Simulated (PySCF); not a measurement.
PySCF input file for C4H5BO2, SMILES C=CB1OCC1=O, PBE/def2-TZVP. Geometry: PBE-D3(BJ)/def2-SVP. This is a generated structure with no PubChem entry under its InChIKey; it may be hypothetical. One conformer was computed; it need not be the lowest.

```python
import numpy as np
from pyscf import gto, scf, dft, lo
from pyscf.data import radii
from pyscf.prop.polarizability import rks as pol

mol = gto.M(
    atom='''
    C    -0.51762789    2.55656497   -0.00000000
    C     0.60764380    1.80164920    0.00000001
    B     0.48068590    0.27074296   -0.00000000
    O     1.46930329   -0.69589593   -0.00000000
    C     0.55528139   -1.84629554   -0.00000000
    C    -0.67430419   -0.88214637    0.00000000
    O    -1.86737165   -1.08355912    0.00000000
    H    -1.51499792    2.08312121   -0.00000000
    H    -0.49706225    3.66003147   -0.00000000
    H     1.59279294    2.30241494    0.00000001
    H     0.68721297   -2.47113776   -0.90962582
    H     0.68721296   -2.47113777    0.90962582
    ''',
    basis='def2-TZVP',
    charge=0,
    spin=0,
    symmetry=True,
    max_memory=1600,
    verbose=4,
)
mf = dft.RKS(mol, xc='pbe').density_fit(auxbasis='def2-universal-jkfit')
mf.grids.level = 3
mf.conv_tol = 1e-10
mf.max_cycle = 100
mf.kernel()
mf.analyze()

# [left out here: the lines that compute and print the populations, bond orders and multipoles]
```

It prints:

```
PySCF version 2.14.0

[INPUT] verbose = 4
[INPUT] num. atoms = 12
[INPUT] num. electrons = 50
[INPUT] charge = 0
[INPUT] spin (= nelec alpha-beta = 2S) = 0
[INPUT] symmetry True subgroup None
[INPUT] Mole.unit = angstrom
[INPUT] Symbol           X                Y                Z      unit          X                Y                Z       unit  Magmom
[INPUT]  1 C     -0.517627890000   2.556564970000   0.000000000000 AA   -0.978174946536   4.831207612957   0.000000000000 Bohr   0.0
[INPUT]  2 C      0.607643800000   1.801649200000   0.000000010000 AA    1.148280363290   3.404623560542   0.000000018897 Bohr   0.0
[INPUT]  3 B      0.480685900000   0.270742960000   0.000000000000 AA    0.908364702940   0.511630044554   0.000000000000 Bohr   0.0
[INPUT]  4 O      1.469303290000  -0.695895930000   0.000000000000 AA    2.776580812022  -1.315052718899   0.000000000000 Bohr   0.0
[INPUT]  5 C      0.555281390000  -1.846295540000   0.000000000000 AA    1.049329749168  -3.488992915606   0.000000000000 Bohr   0.0
[INPUT]  6 C     -0.674304190000  -0.882146370000   0.000000000000 AA   -1.274250243747  -1.667015041079   0.000000000000 Bohr   0.0
[INPUT]  7 O     -1.867371650000  -1.083559120000   0.000000000000 AA   -3.528820991277  -2.047629976575   0.000000000000 Bohr   0.0
[INPUT]  8 H     -1.514997920000   2.083121210000   0.000000000000 AA   -2.862931148086   3.936528571173   0.000000000000 Bohr   0.0
[INPUT]  9 H     -0.497062250000   3.660031470000   0.000000000000 AA   -0.939311519360   6.916457085589   0.000000000000 Bohr   0.0
[INPUT] 10 H      1.592792940000   2.302414940000   0.000000010000 AA    3.009942429741   4.350933661707   0.000000018897 Bohr   0.0
[INPUT] 11 H      0.687212970000  -2.471137760000  -0.909625820000 AA    1.298644302549  -4.669773582471  -1.718943675633 Bohr   0.0
[INPUT] 12 H      0.687212960000  -2.471137770000   0.909625820000 AA    1.298644283652  -4.669773601368   1.718943675633 Bohr   0.0

nuclear repulsion = 252.491750265726
point group symmetry = Cs
symmetry origin: [-7.55890426e-10  1.88972628e-09  2.64561657e-09]
symmetry axis x: [1.0000000e+00 7.3564949e-10 7.3258100e-10]
symmetry axis y: [ 7.35649491e-10 -1.00000000e+00 -9.31205821e-10]
symmetry axis z: [-7.32580999e-10 -9.31206084e-10  1.00000000e+00]
num. orbitals of irrep A' = 168
num. orbitals of irrep A" = 79
number of shells = 97
number of NR pGTOs = 362
number of NR cGTOs = 247
basis = def2-TZVP
ecp = {}


[settings echo left out]
init E= -331.084188471851
HOMO (A') = -0.291352419073306  LUMO (A") = -0.179558637423392  gap/eV = 3.04206
cycle= 1 E= -330.238076728974  delta_E= 0.846  |g|= 1.03  |ddm|= 2.85
HOMO (A') = -0.0668038463552989  LUMO (A") = -0.0384278836161473  gap/eV = 0.77215
cycle= 2 E= -328.955618469425  delta_E= 1.28  |g|= 2.68  |ddm|= 5.36
HOMO (A') = -0.186689773080822  LUMO (A") = -0.0993528447620977  gap/eV = 2.37656
cycle= 3 E= -330.411828946027  delta_E= -1.46  |g|= 0.352  |ddm|= 4.64
HOMO (A') = -0.207257767849722  LUMO (A") = -0.131264802864666  gap/eV = 2.06787
cycle= 4 E= -330.437578297339  delta_E= -0.0257  |g|= 0.158  |ddm|= 0.398
HOMO (A') = -0.210678310773993  LUMO (A") = -0.12638319681752  gap/eV = 2.29379
cycle= 5 E= -330.440280039027  delta_E= -0.0027  |g|= 0.12  |ddm|= 0.154
HOMO (A') = -0.204404923556027  LUMO (A") = -0.123787829028486  gap/eV = 2.19370
cycle= 6 E= -330.443081420597  delta_E= -0.0028  |g|= 0.0204  |ddm|= 0.0925
HOMO (A') = -0.202923489840448  LUMO (A") = -0.122786253383706  gap/eV = 2.18065
cycle= 7 E= -330.443170328866  delta_E= -8.89e-05  |g|= 0.00752  |ddm|= 0.0215
HOMO (A') = -0.203608300719033  LUMO (A") = -0.123119349356207  gap/eV = 2.19022
cycle= 8 E= -330.443184858392  delta_E= -1.45e-05  |g|= 0.00289  |ddm|= 0.00909
HOMO (A') = -0.20364000625074  LUMO (A") = -0.123166482559346  gap/eV = 2.18980
cycle= 9 E= -330.443186781612  delta_E= -1.92e-06  |g|= 0.000934  |ddm|= 0.00216
HOMO (A') = -0.203626627006653  LUMO (A") = -0.123152457092694  gap/eV = 2.18981
cycle= 10 E= -330.443186989386  delta_E= -2.08e-07  |g|= 0.000188  |ddm|= 0.0007
HOMO (A') = -0.203637972345707  LUMO (A") = -0.123148466929234  gap/eV = 2.19023
cycle= 11 E= -330.443186993798  delta_E= -4.41e-09  |g|= 0.000143  |ddm|= 0.000277
HOMO (A') = -0.203633092124779  LUMO (A") = -0.123149479458397  gap/eV = 2.19007
cycle= 12 E= -330.443186998586  delta_E= -4.79e-09  |g|= 1.59e-05  |ddm|= 0.000118
HOMO (A') = -0.203630317652632  LUMO (A") = -0.1231471538058  gap/eV = 2.19006
cycle= 13 E= -330.443186998587  delta_E= -9.09e-13  |g|= 1.56e-05  |ddm|= 3.6e-05
HOMO (A') = -0.203631790691425  LUMO (A") = -0.123148541729486  gap/eV = 2.19006
cycle= 14 E= -330.443186998646  delta_E= -5.88e-11  |g|= 2.42e-06  |ddm|= 1.92e-05
HOMO (A') = -0.203631448339671  LUMO (A") = -0.123148479847622  gap/eV = 2.19005
Extra cycle  E= -330.443186998639  delta_E= 7.05e-12  |g|= 6.32e-06  |ddm|= 6.02e-06
converged SCF energy = -330.443186998639
**** SCF Summaries ****
[...]
pop of  2 B 4f+2          0.00028
pop of  2 B 4f+3          0.00034
pop of  3 O 1s            1.99993
pop of  3 O 2s            1.61685
pop of  3 O 3s            0.00319
pop of  3 O 4s            0.00080
pop of  3 O 5s            0.00002
pop of  3 O 2px           1.68590
pop of  3 O 2py           1.35520
pop of  3 O 2pz           1.64320
pop of  3 O 3px           0.00255
pop of  3 O 3py           0.00432
pop of  3 O 3pz           0.00196
pop of  3 O 4px           0.00026
pop of  3 O 4py           0.00012
pop of  3 O 4pz           0.00015
pop of  3 O 3dxy          0.00367
pop of  3 O 3dyz          0.00010
pop of  3 O 3dz^2         0.00265
pop of  3 O 3dxz          0.00258
pop of  3 O 3dx2-y2       0.00158
pop of  3 O 4dxy          0.00021
pop of  3 O 4dyz          0.00002
pop of  3 O 4dz^2         0.00038
pop of  3 O 4dxz          0.00018
pop of  3 O 4dx2-y2       0.00011
pop of  3 O 4f-3          0.00002
pop of  3 O 4f-2          0.00000
pop of  3 O 4f-1          0.00011
pop of  3 O 4f+0          0.00010
pop of  3 O 4f+1          0.00017
pop of  3 O 4f+2          0.00000
pop of  3 O 4f+3          0.00020
pop of  4 C 1s            1.99986
pop of  4 C 2s            1.05965
pop of  4 C 3s            0.00399
pop of  4 C 4s            0.00190
pop of  4 C 5s            0.00018
pop of  4 C 2px           0.90884
pop of  4 C 2py           0.92101
pop of  4 C 2pz           1.14701
pop of  4 C 3px           0.00503
pop of  4 C 3py           0.00547
pop of  4 C 3pz           0.00281
pop of  4 C 4px           0.00067
pop of  4 C 4py           0.00043
pop of  4 C 4pz           0.00060
pop of  4 C 3dxy          0.00191
pop of  4 C 3dyz          0.00216
pop of  4 C 3dz^2         0.00234
pop of  4 C 3dxz          0.00089
pop of  4 C 3dx2-y2       0.00217
pop of  4 C 4dxy          0.00023
pop of  4 C 4dyz          0.00023
pop of  4 C 4dz^2         0.00040
pop of  4 C 4dxz          0.00007
pop of  4 C 4dx2-y2       0.00034
pop of  4 C 4f-3          0.00035
pop of  4 C 4f-2          0.00005
pop of  4 C 4f-1          0.00119
pop of  4 C 4f+0          0.00003
pop of  4 C 4f+1          0.00004
pop of  4 C 4f+2          0.00025
pop of  4 C 4f+3          0.00015
pop of  5 C 1s            1.99986
pop of  5 C 2s            1.00494
pop of  5 C 3s            0.00916
pop of  5 C 4s            0.00071
pop of  5 C 5s            0.00018
pop of  5 C 2px           0.88665
pop of  5 C 2py           1.07562
pop of  5 C 2pz           0.72667
pop of  5 C 3px           0.01286
pop of  5 C 3py           0.00429
pop of  5 C 3pz           0.00178
pop of  5 C 4px           0.00115
pop of  5 C 4py           0.00041
pop of  5 C 4pz           0.00017
pop of  5 C 3dxy          0.00423
pop of  5 C 3dyz          0.00017
pop of  5 C 3dz^2         0.00126
pop of  5 C 3dxz          0.00145
pop of  5 C 3dx2-y2       0.00188
pop of  5 C 4dxy          0.00070
pop of  5 C 4dyz          0.00006
pop of  5 C 4dz^2         0.00025
pop of  5 C 4dxz          0.00042
pop of  5 C 4dx2-y2       0.00045
pop of  5 C 4f-3          0.00074
pop of  5 C 4f-2          0.00005
pop of  5 C 4f-1          0.00018
pop of  5 C 4f+0          0.00037
pop of  5 C 4f+1          0.00103
pop of  5 C 4f+2          0.00035
pop of  5 C 4f+3          0.00112
pop of  6 O 1s            1.99993
pop of  6 O 2s            1.68501
pop of  6 O 3s            0.00919
pop of  6 O 4s            0.00065
pop of  6 O 5s            0.00005
pop of  6 O 2px           1.50388
pop of  6 O 2py           1.81887
pop of  6 O 2pz           1.29007
pop of  6 O 3px           0.00215
pop of  6 O 3py           0.00618
pop of  6 O 3pz           0.00119
pop of  6 O 4px           0.00027
pop of  6 O 4py           0.00017
pop of  6 O 4pz           0.00000
pop of  6 O 3dxy          0.00273
pop of  6 O 3dyz          0.00007
pop of  6 O 3dz^2         0.00217
pop of  6 O 3dxz          0.00260
pop of  6 O 3dx2-y2       0.00623
pop of  6 O 4dxy          0.00011
pop of  6 O 4dyz          0.00000
pop of  6 O 4dz^2         0.00017
pop of  6 O 4dxz          0.00004
pop of  6 O 4dx2-y2       0.00044
pop of  6 O 4f-3          0.00024
pop of  6 O 4f-2          0.00001
pop of  6 O 4f-1          0.00001
pop of  6 O 4f+0          0.00002
pop of  6 O 4f+1          0.00023
pop of  6 O 4f+2          0.00008
pop of  6 O 4f+3          0.00044
pop of  7 H 1s            0.85798
pop of  7 H 2s            0.00531
pop of  7 H 3s            0.00278
pop of  7 H 2px           0.00063
pop of  7 H 2py           0.00017
pop of  7 H 2pz           0.00019
pop of  8 H 1s            0.86434
pop of  8 H 2s            0.00490
pop of  8 H 3s            0.00263
pop of  8 H 2px           0.00004
pop of  8 H 2py           0.00071
pop of  8 H 2pz           0.00017
pop of  9 H 1s            0.86384
pop of  9 H 2s            0.00533
pop of  9 H 3s            0.00258
pop of  9 H 2px           0.00052
pop of  9 H 2py           0.00018
pop of  9 H 2pz           0.00016
pop of  10 H 1s           0.86057
pop of  10 H 2s           0.00531
pop of  10 H 3s           0.00273
pop of  10 H 2px          0.00022
pop of  10 H 2py          0.00032
pop of  10 H 2pz          0.00053
pop of  11 H 1s           0.86057
pop of  11 H 2s           0.00531
pop of  11 H 3s           0.00273
pop of  11 H 2px          0.00022
pop of  11 H 2py          0.00032
pop of  11 H 2pz          0.00053
 [note: PySCF takes these on meta-Lowdin orbitals]
 ** Mulliken atomic charges  **
charge of    0C =     -0.17271
charge of    1C =     -0.20546
charge of    2B =      0.19911
charge of    3O =     -0.32655
charge of    4C =     -0.07024
charge of    5C =      0.26085
charge of    6O =     -0.33321
charge of    7H =      0.13295
charge of    8H =      0.12721
charge of    9H =      0.12740
charge of   10H =      0.13033
charge of   11H =      0.13033
Dipole moment(X, Y, Z, Debye):  1.15478,  0.77582,  0.00000
Mulliken charges [-0.1823 -0.1758  0.1301 -0.221  -0.0065  0.0441 -0.2156  0.1509  0.1278
  0.1112  0.1186  0.1186] spin [0. 0. 0. 0. 0. 0. 0. 0. 0. 0. 0. 0.]
lowdin charges [-0.1134 -0.1141 -0.6012  0.3775 -0.1854 -0.2287  0.1719  0.1415  0.1266
  0.1586  0.1333  0.1333] spin [0. 0. 0. 0. 0. 0. 0. 0. 0. 0. 0. 0.]
meta_lowdin charges [-0.1727 -0.2055  0.1991 -0.3265 -0.0702  0.2608 -0.3332  0.1329  0.1272
  0.1274  0.1303  0.1303] spin [0. 0. 0. 0. 0. 0. 0. 0. 0. 0. 0. 0.]
IAO charges [-0.2266 -0.274   0.2738 -0.3558 -0.1268  0.2469 -0.3353  0.1616  0.1563
  0.158   0.161   0.161 ] spin [0. 0. 0. 0. 0. 0. 0. 0. 0. 0. 0. 0.]
bond order C1-C2: Mayer 1.825, Wiberg (Lowdin) 2.045
bond order C1-B3: Mayer 0.107, Wiberg (Lowdin) 0.393
bond order C2-B3: Mayer 1.107, Wiberg (Lowdin) 1.266
bond order C2-O4: Mayer -0.009, Wiberg (Lowdin) 0.101
bond order B3-O4: Mayer 1.319, Wiberg (Lowdin) 1.799
bond order B3-C5: Mayer -0.027, Wiberg (Lowdin) 0.451
bond order O4-C5: Mayer 0.954, Wiberg (Lowdin) 1.252
bond order B3-C6: Mayer 0.962, Wiberg (Lowdin) 1.013
bond order O4-C6: Mayer 0.041, Wiberg (Lowdin) 0.232
bond order C5-C6: Mayer 0.901, Wiberg (Lowdin) 1.108
bond order B3-O7: Mayer 0.052, Wiberg (Lowdin) 0.176
bond order C5-O7: Mayer -0.000, Wiberg (Lowdin) 0.156
bond order C6-O7: Mayer 2.093, Wiberg (Lowdin) 2.742
bond order C1-H8: Mayer 0.939, Wiberg (Lowdin) 0.876
bond order C2-H8: Mayer 0.008, Wiberg (Lowdin) 0.106
bond order C1-H9: Mayer 0.946, Wiberg (Lowdin) 0.894
bond order C2-H9: Mayer 0.008, Wiberg (Lowdin) 0.109
bond order C1-H10: Mayer -0.002, Wiberg (Lowdin) 0.107
bond order C2-H10: Mayer 0.929, Wiberg (Lowdin) 0.803
bond order B3-H10: Mayer 0.011, Wiberg (Lowdin) 0.106
bond order C5-H11: Mayer 0.919, Wiberg (Lowdin) 0.881
bond order C5-H12: Mayer 0.919, Wiberg (Lowdin) 0.881
dipole / D [1.1548 0.7758 0.    ] traceless quadrupole (Buckingham) / D A [[-10.4805  -4.4077  -0.    ]
 [ -4.4077  10.2533  -0.    ]
 [ -0.      -0.       0.2272]]
ESP charges [-0.2448 -0.338   0.3644 -0.3151 -0.1674  0.3847 -0.4211  0.1303  0.1671
  0.1784  0.1307  0.1307]
Isotropic polarizability 68.4574630699
Polarizability anisotropy 41.9266119224
```

Self-consistency was reached.
